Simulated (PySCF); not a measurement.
Gas-phase reaction: SnF₂ + 2 F → SnF₄

Method: PySCF energies plus ideal-gas RRHO corrections (1 bar). † marks an energy on the PBE0/def2-TZVP geometry and frequencies. MP2 freezes the core. Open shells (unrestricted): F (multiplicity 2, electronic degeneracy 6); the rest are closed-shell singlets. Spin-orbit splitting is ignored; it lowers the true energy and changes the entropy of F. B3LYP is the form with VWN-RPA correlation. Sn: scalar-relativistic def2 core potential, no spin-orbit coupling. MP2 isn't extrapolated to the basis-set limit; its ΔH°(298 K) is -712.3 kJ in def2-SVP and -733.9 kJ in def2-TZVPP. The harmonic model lacks anharmonicity and excited electronic states, which grow with temperature; levels with a mode under 35 cm⁻¹ are left out.

ΔH° and ΔS° at 298 K: B3LYP/def2-TZVP† -656 kJ, -279 J/K; BLYP/def2-TZVP† -667 kJ, -279 J/K; HF/def2-TZVP† -448 kJ, -279 J/K; MP2/def2-TZVPP† -734 kJ, -279 J/K.

Task: With the heat capacities included, give log10 K (1 bar) at 600, 800, 1000, 1600, 1800 K from B3LYP/def2-TZVP†, BLYP/def2-TZVP†, HF/def2-TZVP†, MP2/def2-TZVPP†.

Result: 
```tsv
T (K)	B3LYP/def2-TZVP†	BLYP/def2-TZVP†	HF/def2-TZVP†	MP2/def2-TZVPP†
600	42.6	43.6	24.4	49.3
800	28.3	29.0	14.7	33.4
1000	19.8	20.3	8.9	23.8
1600	7.0	7.4	0.2	9.5
1800	4.6	5.0	-1.4	6.9
```
